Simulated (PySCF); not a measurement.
Al₄Li, charge -1, multiplicity 1.

```xyz
5

Al     1.2665    -1.2665    -0.1228
Al     1.2665     1.2665    -0.1228
Al    -1.2665     1.2665    -0.1228
Al    -1.2665    -1.2665    -0.1228
Li     0.0000     0.0000     2.1287
```
Charge -1, spin multiplicity 1.

Geometry optimised at ωB97X-D3(BJ)/def2-SVPD. The geometry has at least one imaginary mode, so it is a saddle point at that level.

Computed with PySCF with PBE/pcSseg-1. Non-relativistic, no solvent.

Question: Give the absolute GIAO shielding of each atom: isotropic value and principal components (ppm). (An estimate is asked for; the answer gives what the named calculation found.)

Answer: 
| atom | σ(iso) | σ11 | σ22 | σ33 | span |
|---|---|---|---|---|---|
| Al1 | 81.5 | -378.7 | -198.8 | 822.0 | 1200.7 |
| Al2 | 81.5 | -378.7 | -198.8 | 822.0 | 1200.7 |
| Al3 | 81.5 | -378.7 | -198.8 | 822.0 | 1200.7 |
| Al4 | 81.5 | -378.7 | -198.8 | 822.0 | 1200.7 |
| Li5 | 110.7 | 102.6 | 102.6 | 126.8 | 24.1 |
